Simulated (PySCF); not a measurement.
Gas-phase reaction: Al2H6 + 2 C3H6 (cyclic) ⇌ 2 AlCH3 + 2 C2H6

Computed with PySCF and rigid-rotor harmonic-oscillator thermochemistry at 1 bar. † marks an energy on the PBE0/def2-TZVP geometry and frequencies; other levels use their own. MP2 freezes the core. 6-31G* has spherical d functions here. All species are closed-shell singlets. B3LYP is the form with VWN-RPA correlation. Al2H6, AlCH3: computed as isolated molecules; such fragments, hydroxides, amides, oligomers or adducts are transient or little studied in the gas. MP2 isn't extrapolated to the basis-set limit.

| level | ΔH°(298 K), kJ |
|---|---|
| B3LYP/6-31G* | -61 |
| B3LYP/def2-TZVP† | … |
| HF/def2-TZVP† | … |
| M06-2X/def2-TZVP† | -30 |
| MP2/def2-SVP† | 4 |

**Question.** Some entries are withheld; supply them.

**Answer.** 
- B3LYP/def2-TZVP†, ΔH°(298 K), kJ: -52
- HF/def2-TZVP†, ΔH°(298 K), kJ: -46
